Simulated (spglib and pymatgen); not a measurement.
# Cs2PdBr6 structure problem

Input:

```yaml
crystal:
  lattice:
    - [0.00000, 5.37812, 5.37812]
    - [5.37812, 0.00000, 5.37812]
    - [5.37812, 5.37812, 0.00000]
  atoms:
    - { symbol: Cs, position: [0.25000, 0.25000, 0.25000] }
    - { symbol: Cs, position: [0.75000, 0.75000, 0.75000] }
    - { symbol: Pd, position: [0.00000, 0.00000, 0.00000] }
    - { symbol: Br, position: [0.76794, 0.23206, 0.23206] }
    - { symbol: Br, position: [0.23206, 0.76794, 0.76794] }
    - { symbol: Br, position: [0.23206, 0.76794, 0.23206] }
    - { symbol: Br, position: [0.76794, 0.23206, 0.76794] }
    - { symbol: Br, position: [0.23206, 0.23206, 0.76794] }
    - { symbol: Br, position: [0.76794, 0.76794, 0.23206] }
```

Question: Determine the space group and list the independent atoms.

Answer: Cubic, point group m-3m, Pearson symbol cF36; the primitive cell holds 9 atoms. Sites, in one of the equivalent choices of origin:

Space group Fm-3m (No. 225); a = b = c = 10.756 Å, α = β = γ = 90.00°

```tsv
atom	site	symmetry	x	y	z
Cs	8c	-43m	0.2500	0.2500	0.2500
Pd	4a	m-3m	0.0000	0.0000	0.0000
Br	24e	4m.m	0.0000	0.0000	0.2321
```

Structure: Materials Project mp-1205847, relaxed with DFT. (spglib and pymatgen; tolerance 0.01 Å.)
